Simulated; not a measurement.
A run for the program: R-CCSD(T)/def2-SVP on ClHSeTe (SMILES Cl[Te][SeH]), a point of a torsion scan. Elements past Kr take the def2 small-core potentials; no spin–orbit coupling. The run froze 28 orbitals, filled d shells among them.

Input for the program:
```yaml
crystal:
  periodic: [false, false, false]
  atoms:
    - {symbol: Cl, position_ang: [2.10307517, -0.70897892, 0.24794575]}
    - {symbol: Te, position_ang: [0.87477225, 1.21551111, -0.26471201]}
    - {symbol: Se, position_ang: [-1.38472816, 0.39273984, 0.35519626]}
    - {symbol: H, position_ang: [-1.68066968, 1.36821491, 1.38740347]}
basis:
  gaussian:
    orbitals: def2-SVP
magnetization: {spin_polarized: false}
correlation: {method: ccsd_t, electrons: outside_noble_gas}
scf: {lower_state_search: off}
```

Program output:

```
WARN dft: RAYON_NUM_THREADS=1 ignored (pool sized by the plan → 1); use --threads N
Functional definition: HF
these checks for a lower state are left out or cut short: stability, starts, cluster_reference, orbital_swaps, neighbouring_geometries, increment
integrals: 0.07 GiB planned
852 factors; integrals over basis functions are off by at most 9.9e-4 eV
mean field: 0.30 GiB planned
mean field evaluation 1: about -85075.3914 eV, gradient 1.5e1 eV
mean field evaluation 2: about -85075.4632 eV, gradient 1.5e1 eV
mean field evaluation 4: about -85076.3366 eV, gradient 1.5e0 eV
mean field evaluation 8: about -85076.3529 eV, gradient 3.0e-4 eV
mean field -85076.35292229 eV, -3126.4983030710 hartree, gradient 2.7e-6 eV, S^2 0.000000; 0 other end points of the search recorded, 0 dependent functions left out
28 core orbitals not correlated
reference -85076.35292229 eV, -3126.4983030710 hartree; 10, 10 occupied and 43, 43 virtual orbitals, 852 factors
second order -9.38046643 eV of doubles, -0.00000000 eV of singles
coupled cluster: 0.13 GiB planned
cycle   1  -10.07474110 eV  change   -6.9e-1 eV  update   7.8e-2
cycle   2  -10.34502261 eV  change   -2.7e-1 eV  update   2.5e-2
cycle   3  -10.38865598 eV  change   -4.4e-2 eV  update   1.2e-2
cycle   4  -10.38631968 eV  change    2.3e-3 eV  update   3.8e-3
cycle   5  -10.38559511 eV  change    7.2e-4 eV  update   1.8e-3
cycle   6  -10.38528608 eV  change    3.1e-4 eV  update   7.5e-4
cycle   7  -10.38529014 eV  change   -4.1e-6 eV  update   3.2e-4
cycle   8  -10.38535712 eV  change   -6.7e-5 eV  update   1.5e-4
cycle   9  -10.38534804 eV  change    9.1e-6 eV  update   6.6e-5
cycle  10  -10.38533651 eV  change    1.2e-5 eV  update   3.1e-5
cycle  11  -10.38534355 eV  change   -7.0e-6 eV  update   1.5e-5
perturbative correction -0.29744536 eV, -0.0109309153 hartree
Total energy: -85087.03571120 eV, -3126.8908883224 hartree
Checks for a lower state left out: stability, starts, cluster_reference, orbital_swaps, neighbouring_geometries, increment
```

The calculation finished and met its thresholds.

Cost: about 2.6 core-seconds (a rough figure).
